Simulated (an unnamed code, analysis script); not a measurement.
Computed results, one entry a study.

```
! title: LaCo2P2: non-collinear orders
! method: PBE, PAW set soft_2; spinors, patterns of moment directions started one by one (and 2 further levels or steps)
! program: the unnamed code and analysis script 1
! settings of one run: cutoff 420 eV, 6×5×6 k-mesh, Fermi-Dirac occupations, smearing width 0.05 eV, patterns started 6
! notes: Without spin–orbit coupling only the angles between moments count. Only the listed patterns were tried. The mesh is coarse for a state with partly filled levels, so small values and close rankings are not settled.
! lowest state found: ferromagnetic
! mean cosine between nearest magnetic neighbours there: 1.0
! net moment of the lowest state: 2.09 μB a cell
! mean moment in the lowest state: 0.513 μB
CELL_PARAMETERS angstrom
-3.80038 3.80038 0.00000
3.80038 3.80038 0.00000
1.90019 -1.90019 -5.50705
ATOMIC_POSITIONS crystal
La 0.00000 0.00000 0.00000
La 0.50000 0.50000 0.00000
Co 0.00000 0.25000 0.50000
Co 0.50000 0.75000 0.50000
Co 0.50000 0.25000 0.50000
Co 0.00000 0.75000 0.50000
P 0.64965 0.00000 0.29930
P 0.14965 0.50000 0.29930
P 0.35035 0.00000 0.70070
P 0.85035 0.50000 0.70070
```

Measured cost of this study's runs, whether or not they are used above (unnamed code, LaCo2P2, 10 atoms, cutoff 420 eV), on shared hosts:

| run | level | k-mesh | hardware | runs | wall time |
| --- | --- | --- | --- | --- | --- |
| SCF | PBE, spin-polarised | 6×4×6 | 1 thread of Arm Neoverse V2 | 1 | 1.7 min |
| SCF, from a saved state | PBE, spin-polarised | 8×7×8 | 4 threads of Arm Neoverse V2 | 1 | 29 s |
| SCF | PBE, noncollinear | 6×5×6 | 1 thread of Arm Neoverse V2 | 6 | 5.6 to 17 min each |

Each time is that of one step. Some steps read the files of earlier runs, which need not all be listed here.

[Logs and program files are shortened in this print: banners, set-up blocks, solver, clock and traceback lines can be left out without a mark of their own.]

[Logs are printed without paths, hosts, clocks, repeated set-up lines and the standing remarks that a program may print on its own settings, such as how far it seeks lower states.]

[Hosts, paths, dates, database ids (printed as entryN), source tags and the programs' standing remarks are cut or masked in the printed files.]
